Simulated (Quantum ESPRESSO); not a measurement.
Field gradients of Rb₂NaScBr₆ from PBE PAW (JTH datasets; density from pw.x of a modified build of Quantum ESPRESSO, gradients reconstructed from it by a script), 30 Ha, k-mesh 4×4×4 through Γ:

```
CELL_PARAMETERS angstrom
      0.00000     5.57814     5.57814
      5.57814     0.00000     5.57814
      5.57814     5.57814     0.00000
ATOMIC_POSITIONS crystal
  Rb 0.75000 0.75000 0.75000
  Rb 0.25000 0.25000 0.25000
  Na 0.50000 0.50000 0.50000
  Sc 0.00000 0.00000 0.00000
  Br 0.76158 0.23842 0.23842
  Br 0.23842 0.76158 0.76158
  Br 0.23842 0.76158 0.23842
  Br 0.76158 0.23842 0.76158
  Br 0.23842 0.23842 0.76158
  Br 0.76158 0.76158 0.23842
```
Geometry: a computed entry of the Materials Project; it was not checked against measured cells. It is Rb2NaScBr6 in Fm-3m; whether this form has been observed was not checked. Stability against distortions was not tested. The run has no spin polarisation.

Vzz is the sum of three terms, each taken along its main axis: the smooth valence density, the ions (nucleus and frozen core) with the augmentation charges of all other spheres, and the all-electron minus smooth density in the atom's own sphere. The split hangs on the datasets.  Cores are frozen. Against all-electron runs on small test molecules, this scheme's |Vzz| missed by −5 % on Br.

```csv
site,smooth valence density,ions and other spheres,own sphere,Vzz (a.u.)
"Br (atoms 5, 6, 7, 8, 9, 10)",-0.117,0.150,(withheld),(withheld)
```

**Question.** What belongs in the gaps?

**Answer.** 
- Br (atoms 5, 6, 7, 8, 9, 10), own sphere: 1.315
- Br (atoms 5, 6, 7, 8, 9, 10), Vzz (a.u.): 1.348
